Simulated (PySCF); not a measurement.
Gas-phase reaction: 4 SiHF + 4 H2 → 3 SiH4 + SiF4

Energies from PySCF (xtb for GFN2), thermal terms from the rigid-rotor harmonic-oscillator model, ideal gas at 1 bar. † marks an energy on the PBE0/def2-TZVP geometry and frequencies; other levels use their own. CCSD(T) freezes the core. 6-31G* has spherical d functions here. All species are closed-shell singlets. B3LYP is the form with VWN-RPA correlation. SiHF: computed as isolated molecules; such fragments, hydroxides, amides, oligomers or adducts are transient or little studied in the gas. CCSD(T) isn't extrapolated to the basis-set limit.

```json
[
 {"level": "B3LYP/def2-TZVP†", "ΔH°(298 K), kJ": "-861"},
 {"level": "CCSD(T)/def2-SVP†", "ΔH°(298 K), kJ": "-895"},
 {"level": "CCSD(T)/def2-TZVPP†", "ΔH°(298 K), kJ": "-905"},
 {"level": "GFN2-xTB", "ΔH°(298 K), kJ": "-919"},
 {"level": "HF/6-31G*", "ΔH°(298 K), kJ": "-957"},
 {"level": "HF/def2-TZVP†", "ΔH°(298 K), kJ": "-962"},
 {"level": "PBE/def2-TZVP†", "ΔH°(298 K), kJ": "(withheld)"},
 {"level": "PBE0/def2-QZVP†", "ΔH°(298 K), kJ": "(withheld)"},
 {"level": "PBE0/def2-SVP†", "ΔH°(298 K), kJ": "(withheld)"},
 {"level": "PBE0/def2-TZVP", "ΔH°(298 K), kJ": "(withheld)"},
 {"level": "ωB97M-V/def2-TZVP†", "ΔH°(298 K), kJ": "-876"}
]
```

Complete the blanks.


- PBE/def2-TZVP†, ΔH°(298 K), kJ: -865
- PBE0/def2-QZVP†, ΔH°(298 K), kJ: -936
- PBE0/def2-SVP†, ΔH°(298 K), kJ: -955
- PBE0/def2-TZVP, ΔH°(298 K), kJ: -939
